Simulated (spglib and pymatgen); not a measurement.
# Zr2GaCo3: one structure

Space group P6₃/mmc (No. 194); a = b = 5.045 Å, c = 7.666 Å, α = β = 90.00°, γ = 120.00°

| atom | site | symmetry | x | y | z |
|---|---|---|---|---|---|
| Zr | 4f | 3m. | 0.3333 | 0.6667 | 0.0609 |
| Ga | 2a | -3m. | 0.0000 | 0.0000 | 0.0000 |
| Co | 6h | mm2 | 0.3427 | 0.1714 | 0.2500 |

Task: List the strongest reflections for neutron radiation (λ = 1.5401 Å).

Result: Simulated powder pattern, neutron, λ = 1.5401 Å (kinematic, ideal powder, no thermal factors, coherent scattering alone; the 30 strongest lines at most, above 1 %, up to 2θ = 90°):

```csv
2θ (°),d (Å),I/Imax (%),hkl
23.18,3.833,13,(0002)
23.41,3.796,4.1,(1 0 -1 1)
35.55,2.523,64,(1 1 -2 0)
40.86,2.206,50,(1 0 -1 3)
41.28,2.185,1.7,(2 0 -2 0)
42.87,2.107,100,(1 1 -2 2)
43.00,2.101,30,(2 0 -2 1)
47.38,1.916,8.2,(0004)
47.87,1.898,7.0,(2 0 -2 2)
52.05,1.755,11,(1 0 -1 4)
55.26,1.661,3.8,(2 0 -2 3)
56.98,1.614,2.4,(2 1 -3 1)
60.61,1.526,4.1,(1 1 -2 4)
63.84,1.456,24,(3 0 -3 0)
64.32,1.447,11,(1 0 -1 5)
64.62,1.441,1.4,(2 0 -2 4)
67.45,1.387,42,(2 1 -3 3)
68.89,1.361,47,(3 0 -3 2)
74.13,1.278,1.7,(0006)
75.25,1.261,44,(2 2 -4 0)
75.70,1.255,34,(2 0 -2 5)
75.98,1.251,16,(2 1 -3 4)
77.80,1.226,12,(1 0 -1 6)
79.99,1.198,10,(2 2 -4 2)
80.08,1.197,1.1,(3 1 -4 1)
83.22,1.160,2.7,(3 0 -3 4)
86.52,1.124,17,(2 1 -3 5)
88.57,1.103,22,(2 0 -2 6)
89.38,1.095,32,(3 1 -4 3)
```

Coordinates from mp-1215817 of the Materials Project (computed, not measured). Worked out with spglib and pymatgen to 0.01 Å.
